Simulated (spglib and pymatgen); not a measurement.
**Pr(PRu)2 in I4/mmm**

Space group I4/mmm (No. 139); a = 4.0206 Å, b = 4.0206 Å, c = 10.7148 Å, α = 90.00°, β = 90.00°, γ = 90.00°

```tsv
atom	site	symmetry	x	y	z
Pr	2a	4/mmm	0.0000	0.0000	0.0000
P	4e	4mm	0.0000	0.0000	0.3576
Ru	4d	-4m2	0.0000	0.5000	0.2500
```

Question: Decompose the zone-centre vibrations into irreducible representations and say which are IR or Raman active.

Answer: Point group 4/mmm, 5 atoms in the primitive cell, 15 modes. Γ = A1g + B1g + 2Eg + 3A2u + 3Eu. Acoustic: A2u + Eu. IR active: 2A2u + 2Eu. Raman active: A1g + B1g + 2Eg. Silent: none. (Labels as in phonopy's character tables, standard setting.)

Question: Which tensor components does the point group allow?

Answer: 
```
Item                                                                                    Value
------------------------  -------------------------------------------------------------------
Point group                                                                             4/mmm
Centre of inversion                                                                       yes
Chiral (Sohncke) group                                                                     no
Spontaneous polarisation                                                            forbidden
Dielectric tensor                                       2 independent; non-zero ε11, ε22, ε33
Piezoelectric tensor                                                                 all zero
Elastic tensor            6 independent; non-zero C11, C12, C13, C22, C23, C33, C44, C55, C66
```

(Cartesian frame: a along x, b in the xy plane; Voigt indices.)

Structure: Materials Project mp-570236, relaxed with DFT. By spglib and pymatgen, symprec 0.01 Å.
